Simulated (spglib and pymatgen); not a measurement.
# Dy2InPd2 in P4/mbm

Space group P4/mbm (No. 127); a = b = 7.740 Å, c = 3.635 Å, α = β = γ = 90.00°

```json
[
 {"atom": "Dy", "site": "4h", "symmetry": "m.2m", "x": "0.1728", "y": "0.3272", "z": "0.5000"},
 {"atom": "In", "site": "2a", "symmetry": "4/m..", "x": "0.0000", "y": "0.0000", "z": "0.0000"},
 {"atom": "Pd", "site": "4g", "symmetry": "m.2m", "x": "0.3719", "y": "0.1281", "z": "0.0000"}
]
```

Q: Generate every atomic position in the conventional cell.

A: 10 atoms, in fractional coordinates:

```csv
atom,x,y,z
Dy,0.1728,0.3272,0.5000
Dy,0.3272,0.8272,0.5000
Dy,0.6728,0.1728,0.5000
Dy,0.8272,0.6728,0.5000
In,0.0000,0.0000,0.0000
In,0.5000,0.5000,0.0000
Pd,0.1281,0.6281,0.0000
Pd,0.3719,0.1281,0.0000
Pd,0.6281,0.8719,0.0000
Pd,0.8719,0.3719,0.0000
```

The structure is the DFT-relaxed one (GGA, GGA+U or r2SCAN) of Materials Project entry mp-20870. By spglib and pymatgen, symprec 0.01 Å.
